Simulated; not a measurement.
We look at the energy of the reaction between neutral defects in Nb (bcc, Im-3m). Reaction: cell A → 53 Nb (bcc) + NbH (Cmme). A negative value means that the right-hand side lies lower.

Cell A: a supercell of 54 sites of Nb (bcc, Im-3m) with H off the lattice sites (4 Nb at 1.92 Å); spin state with PBE: run without spin, k-point mesh 4×4×4.
```xyz
55
Lattice="9.9346 0.0000 0.0000 0.0000 9.9346 0.0000 0.0000 0.0000 9.9346" Properties=species:S:1:pos:R:3 pbc="T T T"
Nb     0.0000     0.0009     0.0023
Nb     1.6442     1.6461     1.6502
Nb     0.0000    -0.0119     3.3115
Nb     1.6442     1.6461     4.9728
Nb     0.0000     0.0009     6.6208
Nb     1.6601     1.6610     8.2788
Nb     0.0000     3.3141    -0.0030
Nb     1.6496     4.9652     1.6556
Nb     0.0000     3.3043     3.3115
Nb     1.6496     4.9652     4.9675
Nb     0.0000     3.3141     6.6260
Nb     1.6528     4.9647     8.2788
Nb     0.0000     6.6178     0.0044
Nb     1.6552     8.2780     1.6609
Nb     0.0000     6.6191     3.3115
Nb     1.6552     8.2780     4.9622
Nb     0.0000     6.6178     6.6187
Nb     1.6581     8.2779     8.2788
Nb     3.3167     0.0009    -0.0005
Nb     4.9673     1.6409     1.6455
Nb     3.3103    -0.0006     3.3115
Nb     4.9673     1.6409     4.9776
Nb     3.3167     0.0009     6.6236
Nb     4.9673     1.6597     8.2788
Nb     3.3113     3.3136    -0.0061
Nb     4.9673     5.0030     1.5972
Nb     3.2529     3.2758     3.3115
Nb     4.9673     5.0030     5.0259
Nb     3.3113     3.3136     6.6292
Nb     4.9673     4.9745     8.2788
Nb     3.3060     6.6327    -0.0115
Nb     4.9673     8.2794     1.6546
Nb     3.3012     6.6379     3.3115
Nb     4.9673     8.2794     4.9685
Nb     3.3060     6.6327     6.6346
Nb     4.9673     8.2907     8.2788
Nb     6.6179     0.0009    -0.0005
Nb     8.2903     1.6461     1.6502
Nb     6.6242    -0.0006     3.3115
Nb     8.2903     1.6461     4.9728
Nb     6.6179     0.0009     6.6236
Nb     8.2744     1.6610     8.2788
Nb     6.6232     3.3136    -0.0061
Nb     8.2849     4.9652     1.6556
Nb     6.6816     3.2758     3.3115
Nb     8.2849     4.9652     4.9675
Nb     6.6232     3.3136     6.6292
Nb     8.2818     4.9647     8.2788
Nb     6.6286     6.6327    -0.0115
Nb     8.2793     8.2780     1.6609
Nb     6.6334     6.6379     3.3115
Nb     8.2793     8.2780     4.9622
Nb     6.6286     6.6327     6.6346
Nb     8.2765     8.2779     8.2788
H      4.9673     4.1394     3.3115
```

Reference: Nb (bcc, Im-3m), 54 atoms in the cell, the relaxed perfect crystal repeated, atoms not moved again; spin state with PBE: run without spin, k-point mesh 4×4×4 on the run's own vectors.

Reference: NbH (Cmme), 4 atoms in the cell; this is a cell whose start was taken from, or built on, an entry of a structure database, and that this text hasn't matched to a measured one; spin state with PBE: run without spin, k-point mesh 12×12×8 on the run's own vectors.
```
CELL_PARAMETERS angstrom
      1.82666    -2.39704     0.00000
      1.82666     2.39704     0.00000
      0.00000     0.00000     4.79879
ATOMIC_POSITIONS crystal
  Nb 0.25000 0.75000 0.26796
  Nb 0.75000 0.25000 0.73204
  H  0.75000 0.75000 0.00000
  H  0.25000 0.25000 0.00000
```

Plane-wave PAW calculations with the program, its default PAW set, cutoff 420 eV. The structures are at rest with PBE, within the held lattices. Neutral cells; Fermi-Dirac smearing of at most 0.10 eV in the solids, energies taken to zero width. Larger cells are relaxed from a start prepared with the learned potential CHGNet, on a coarser mesh till forces fall under 0.03 eV/Å, which some starts already meet. A dispersion term (D3(BJ), or D4 for r2SCAN) was computed beside these levels and is taken off wherever the name lacks it. Space groups of crystals are read within 0.01 Å. Static lattices, no vibrational contributions. The structures are the rest points that the relaxations reached, not proven lowest. No correction for cell size. Cell A has symmetry P-4m2 within 0.02 Å and got no random move, so less symmetric positions, which may lie lower, weren't tried.

**Question.** Estimate the value that PBE returns for this input.

**Answer.** 0.07 eV, for cell A → 53 Nb (bcc) + NbH (Cmme).
